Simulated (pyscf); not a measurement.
Thermochemistry of product channels of HO–SiH₂–Cl (SMILES O[SiH2]Cl) + NH₃ (SMILES N) on the singlet surface, in kcal/mol, from ωB97M-D3(BJ)/def2-TZVP energies (ideal gas, 1 atm, RRHO with modes under 100 cm⁻¹ raised to 100, one conformer, R ln 2 for chiral ones without a mode under 150 cm⁻¹). Structures and frequencies: ωB97X-D3(BJ)/def2-SVP in PySCF.

```
products                                                     ΔE  ΔH(298 K)  ΔG(900 K)  ΔG(1200 K)
--------------------------------------------------------  -----  ---------  ---------  ----------
H₂N–SiH₂–OH (SMILES N[SiH2]O) + HCl (SMILES Cl)           +10.4       +8.5       +8.8        +8.4
H₂N–SiH(OH)–Cl (SMILES N[SiH](O)Cl) + H₂ (SMILES [H][H])  -12.8      -16.1      -12.0       -11.7
```

These are energies of the channels, which say nothing of barriers.
